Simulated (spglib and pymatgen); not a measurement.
**RbCrCoF₆ in Imma**

Space group Imma (No. 74); a = 7.3608 Å, b = 7.4015 Å, c = 10.5007 Å, α = β = γ = 90.00°

```tsv
atom	site	symmetry	x	y	z
Rb	4e	mm2	0.0000	0.2500	0.1214
Cr	4b	2/m..	0.0000	0.0000	0.5000
Co	4d	.2/m.	0.2500	0.2500	0.7500
F	4e	mm2	0.0000	0.2500	0.4345
F	4e	mm2	0.0000	0.7500	0.1726
F	16j	1	0.1918	0.0448	0.6230
```

Task: List all atoms of the conventional cell.

Result: 36 atoms, in fractional coordinates:

```
atom       x       y       z
----  ------  ------  ------
Rb    0.0000  0.2500  0.1214
Rb    0.0000  0.7500  0.8786
Rb    0.5000  0.2500  0.3786
Rb    0.5000  0.7500  0.6214
Cr    0.0000  0.0000  0.5000
Cr    0.0000  0.5000  0.5000
Cr    0.5000  0.0000  0.0000
Cr    0.5000  0.5000  0.0000
Co    0.2500  0.2500  0.7500
Co    0.2500  0.7500  0.2500
Co    0.7500  0.2500  0.7500
Co    0.7500  0.7500  0.2500
F     0.0000  0.2500  0.4345
F     0.0000  0.7500  0.5655
F     0.5000  0.2500  0.0655
F     0.5000  0.7500  0.9345
F     0.0000  0.2500  0.8274
F     0.0000  0.7500  0.1726
F     0.5000  0.2500  0.6726
F     0.5000  0.7500  0.3274
F     0.1918  0.0448  0.6230
F     0.1918  0.4552  0.6230
F     0.1918  0.5448  0.3770
F     0.1918  0.9552  0.3770
F     0.3082  0.0448  0.8770
F     0.3082  0.4552  0.8770
F     0.3082  0.5448  0.1230
F     0.3082  0.9552  0.1230
F     0.6918  0.0448  0.8770
F     0.6918  0.4552  0.8770
F     0.6918  0.5448  0.1230
F     0.6918  0.9552  0.1230
F     0.8082  0.0448  0.6230
F     0.8082  0.4552  0.6230
F     0.8082  0.5448  0.3770
F     0.8082  0.9552  0.3770
```

Structure: Materials Project mp-1219598, relaxed with DFT. (spglib and pymatgen; tolerance 0.01 Å.)
